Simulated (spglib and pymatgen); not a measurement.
Space group Fm-3m (No. 225); a = 7.600 Å, b = 7.600 Å, c = 7.600 Å, α = 90.00°, β = 90.00°, γ = 90.00°

```csv
atom,site,symmetry,x,y,z
Sr,8c,-43m,0.2500,0.2500,0.2500
H,24e,4m.m,0.0000,0.0000,0.2259
Ru,4a,m-3m,0.0000,0.0000,0.0000
```

How many optical modes are there at Γ, of which symmetry, and which show in IR and Raman spectra?

Point group m-3m, 9 atoms in the primitive cell, 27 modes. Γ = A1g + Eg + T1g + 2T2g + 4T1u + T2u. Acoustic: T1u. IR active: 3T1u. Raman active: A1g + Eg + 2T2g. Silent: T1g + T2u. (Labels as in phonopy's character tables, standard setting.)

Coordinates from mp-24292 of the Materials Project (computed, not measured). Analysis: spglib and pymatgen, 0.01 Å.
